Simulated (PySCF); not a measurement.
Gas-phase reaction: 3 BF(OH)2 + 3 BF = B3O3H3 + 3 BF2OH

Energies from PySCF, thermal terms from the rigid-rotor harmonic-oscillator model, ideal gas at 1 bar. † marks an energy on the PBE0/def2-TZVP geometry and frequencies; other levels use their own. CCSD(T) freezes the core. All species are closed-shell singlets. B3LYP is the form with VWN-RPA correlation. BF(OH)2, BF2OH: computed as isolated molecules; such fragments, hydroxides, amides, oligomers or adducts are transient or little studied in the gas. CCSD(T) isn't extrapolated to the basis-set limit; its ΔH°(298 K) is -999.3 kJ in def2-SVP and -953.7 kJ in def2-TZVPP. The harmonic model lacks anharmonicity and excited electronic states, which grow with temperature; levels with a mode under 35 cm⁻¹ are left out. Internal rotation in BF(OH)2, BF2OH is treated as a harmonic vibration of one conformer, which makes the entropy rough.

ΔH° and ΔS° at 298 K: B3LYP/def2-TZVP† -999 kJ, -324 J/K; CCSD(T)/def2-SVP† -999 kJ, -324 J/K; PBE/def2-SVP -1071 kJ, -324 J/K.

With the heat capacities included, give log10 K (1 bar) at 600, 1000, 1200, 1800, 2000 K from B3LYP/def2-TZVP†, CCSD(T)/def2-SVP†, PBE/def2-SVP.


```csv
T (K),B3LYP/def2-TZVP†,CCSD(T)/def2-SVP†,PBE/def2-SVP
600,69.9,69.9,76.1
1000,35.0,35.0,38.7
1200,26.3,26.3,29.4
1800,11.9,12.0,14.1
2000,9.1,9.1,11.0
```
